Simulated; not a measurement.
Input and output of a self-consistent single point for K2MgCl4 (P1, 7 atoms in the cell) (unnamed code).

Level of theory: PBEsol, default PAW files made with PBE (plane waves; the unnamed code).

```yaml
crystal:
  lattice:
    - [-2.46418, 2.46418, 7.80936]
    - [2.46418, -2.46418, 7.80936]
    - [2.46418, 2.46418, -7.80936]
  atoms:
    - { symbol: K, position: [0.64266, 0.64060, 0.00101] }
    - { symbol: K, position: [0.38373, 0.35304, 0.02062] }
    - { symbol: Mg, position: [0.99839, 0.99466, 0.99794] }
    - { symbol: Cl, position: [0.83172, 0.84450, 0.98580] }
    - { symbol: Cl, position: [0.15395, 0.16116, 0.99294] }
    - { symbol: Cl, position: [0.49583, 0.00503, 0.50499] }
    - { symbol: Cl, position: [0.99373, 0.50102, 0.49671] }
```

Reference input (self-consistent single point, DFT, HSE06, plane waves, default PAW files made with PBE): basis.ecutwfc = 420 eV; kpoints.mp_grid.grid = 3 3 3; hamiltonian.xc = hse06; hamiltonian.pseudopotentials = {kind: paw} (the program's default PAW files); scf.occupations.method = fixed. This run's input differs from it in these lines:

Input for the unnamed code:
```diff
@@ -18,3 +18,3 @@
 hamiltonian:
-  xc: hse06
+  xc: pbesol
   pseudopotentials: { kind: paw }
```

Output (repeated stretches shortened):

```
SCF iter   1: F=—  HF=-9200.796248 eV  |F-HF|=—  |Δ(HF+E_count)|=         —  Δρ=3.37e-3  dr2=2.80e-2  ethr=1.77e-3  ⟨swp⟩=5.2  Hψ=1850  notcnv=0  defer=66
all-band conjugate gradients solve this SCF's bands
preconditioner: auto → Resta (q_TF=auto, 2.226 Å⁻¹)
SCF iter   2: F=—  HF=-9200.784986 eV  |F-HF|=—  |Δ(HF+E_count)|=   1.13e-2  Δρ=1.32e-3  dr2=3.76e-3  ethr=5.00e-5  ⟨swp⟩=2.0  Hψ=966  notcnv=0  defer=70
SCF iter   3: F=—  HF=-9200.784281 eV  |F-HF|=—  |Δ(HF+E_count)|=   7.05e-4  Δρ=3.35e-4  dr2=1.40e-4  ethr=6.72e-6  ⟨swp⟩=2.0  Hψ=773  notcnv=0  defer=70
SCF iter   4: F=—  HF=-9200.784360 eV  |F-HF|=—  |Δ(HF+E_count)|=   7.95e-5  Δρ=6.85e-5  dr2=1.15e-5  ethr=2.50e-7  ⟨swp⟩=2.7  Hψ=760  notcnv=0  defer=70
SCF iter   5: F=—  HF=-9200.784482 eV  |F-HF|=—  |Δ(HF+E_count)|=   1.21e-4  Δρ=1.84e-5  dr2=7.68e-7  ethr=2.06e-8  ⟨swp⟩=2.0  Hψ=755  notcnv=0  defer=59
SCF iter   6: F=-9200.784484 eV  HF=-9200.784484 eV  |F-HF|=1.27e-7  |Δ(HF+E_count)|=   1.98e-6  Δρ=5.46e-6  dr2=6.75e-8  ethr=1.79e-10  ⟨swp⟩=16.7  Hψ=3297  notcnv=0
SCF 1 converged in 6 iterations: F = -9200.784484 eV  dr2 = 6.75e-8
Free energy (F): -9200.784484 eV
Internal energy: -9200.784484 eV  (E = F + TS)
E sigma→0 (E₀):  -9200.784484 eV
Fermi energy:    1.624840 eV
--- Forces (eV/Å), atoms counted from 1 ---
  atom   1  K      0.00447658    -0.00233385     0.01583024
  atom   2  K      0.01989016    -0.06373337     0.01260974
  atom   3  Mg     0.09337251    -0.03842095     0.42509217
  atom   4  Cl     0.00859289     0.04703974    -0.54008491
  atom   5  Cl     0.00029123     0.02185399    -0.13912950
  atom   6  Cl    -0.04106125    -0.03203168     0.11953247
  atom   7  Cl    -0.08555424     0.06761902     0.10617048
--- Stress (GPa, compression-positive) ---
       -0.036285      -0.004734      -0.031963
       -0.004734      -0.017054       0.023664
       -0.031963       0.023664       0.107304
  P = ⅓ Tr σ = 0.0180 GPa (0.180 kbar)
  The stress holds the Pulay correction. Without it, at fixed plane waves, as pw.x and ABINIT print it: P = 0.0164 GPa
```

The run converged in 6 iterations. Against the reference run the pressure goes from 0.85 to 0.02 GPa, the largest force goes from 0.592 to 0.542 eV/Å and the gap on the mesh goes from 6.365 to 4.890 eV.

The starting cell comes from a database of computed structures (which also holds hypothetical and non-ambient phases and stackings), without a prior relaxation at this level. Its atoms were displaced at random from the sites of space group no. 139. The unnamed code's pressure includes its estimate of the finite-basis (Pulay) stress.
